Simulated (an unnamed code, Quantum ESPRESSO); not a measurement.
One structure in several programs: HgPd (P1, 8 atoms in the cell)

Self-consistent single point.

```
HgPd
1.0
    5.32332     0.00000     0.00000
    0.00000     5.32332     0.00000
    0.00000     0.00000     5.32332
Hg Pd
4 4
Direct
  0.84990   0.65944   0.34177
  0.65245   0.34103   0.84717
  0.34174   0.84420   0.65778
  0.15565   0.15857   0.15632
  0.14549   0.35032   0.65177
  0.35354   0.65124   0.14965
  0.65731   0.15363   0.34721
  0.84392   0.84155   0.84833
```

All programs got the same cell, k-point mesh and kind of occupations (in the unnamed code's words: kpoints.mp_grid.grid = 3 3 3; scf.occupations.method = fermi_dirac; scf.occupations.width = 0.1 eV); potentials, basis and cutoffs are each program's usual ones.

```tsv
code	model	pressure (GPa)	largest force (eV/Å)	cutoff
unnamed code	PBEsol, PAW files made with PBE	-7.86	0.231	420 eV
Quantum ESPRESSO	PBEsol, SSSP 1.1.2 efficiency (PBE) pseudopotentials	-8.37	0.227	60 Ry
```

Size of the force on each atom (eV/Å): Sizes of forces hide their directions.

| code | Hg1 | Hg2 | Hg3 | Hg4 | Pd5 | Pd6 | Pd7 | Pd8 |
|---|---|---|---|---|---|---|---|---|
| unnamed code | 0.081 | 0.174 | 0.106 | 0.095 | 0.190 | 0.231 | 0.062 | 0.096 |
| Quantum ESPRESSO | 0.080 | 0.174 | 0.105 | 0.094 | 0.185 | 0.227 | 0.062 | 0.094 |

The spread over the programs that give each value: pressure within 0.51 GPa; largest force within 0.004 eV/Å.

The starting cell comes from a database of computed structures (which also holds hypothetical and non-ambient phases and stackings), without a prior relaxation at this level. Its atoms were displaced at random from the sites of space group no. 198. On the unnamed code's run: Spin-orbit coupling is off. Spin polarisation is off. With a pressure of about -8 GPa the cell is away from its equilibrium volume at this level. Without a gap this mesh is coarse (it stands for a supercell whose shortest vector is 16 Å).

**Question.** Why do the programs differ, and what cannot be compared?

**Answer.** Differences of this kind can come from the potentials, where these differ, and from what each basis and cutoff leave unconverged. The zero of total energies and Fermi levels follows the potentials and each program's conventions, so they are not compared here. The unnamed code's pressure is given at a fixed set of plane waves, as the other plane-wave codes print theirs; with its correction for the finite basis it is -7.82 GPa.

The shared mesh is coarse (it stands for a supercell whose shortest vector is 16 Å), so the values are not converged in it.

The unnamed code is an electronic-structure program.

Keys are those of the unnamed code.
